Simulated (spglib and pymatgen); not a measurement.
NaDyO$_{2}$ structure problem

Data:

```
CELL_PARAMETERS angstrom
     -2.29239     2.29239     5.12575
      2.29239    -2.29239     5.12575
      2.29239     2.29239    -5.12575
ATOMIC_POSITIONS crystal
  Na 0.00000 0.00000 0.00000
  Na 0.75000 0.25000 0.50000
  Dy 0.50000 0.50000 0.00000
  Dy 0.25000 0.75000 0.50000
  O  0.47228 0.97228 0.50000
  O  0.72228 0.72228 0.00000
  O  0.27772 0.27772 0.00000
  O  0.02772 0.52772 0.50000
```

Question: Reduce this cell to its standard setting and name the space group.

Answer: Tetragonal, point group 4/mmm, Pearson symbol tI16; the primitive cell holds 8 atoms. Sites, in one of the equivalent choices of origin:

Space group I4₁/amd, origin choice 1 (No. 141); a = b = 4.5848 Å, c = 10.2515 Å, α = β = γ = 90.00°

| atom | site | symmetry | x | y | z |
|---|---|---|---|---|---|
| Na | 4a | -4m2 | 0.0000 | 0.0000 | 0.0000 |
| Dy | 4b | -4m2 | 0.0000 | 0.0000 | 0.5000 |
| O | 8e | 2mm. | 0.0000 | 0.0000 | 0.2777 |

Coordinates from mp-755883 of the Materials Project (computed, not measured). Worked out with spglib and pymatgen to 0.01 Å.
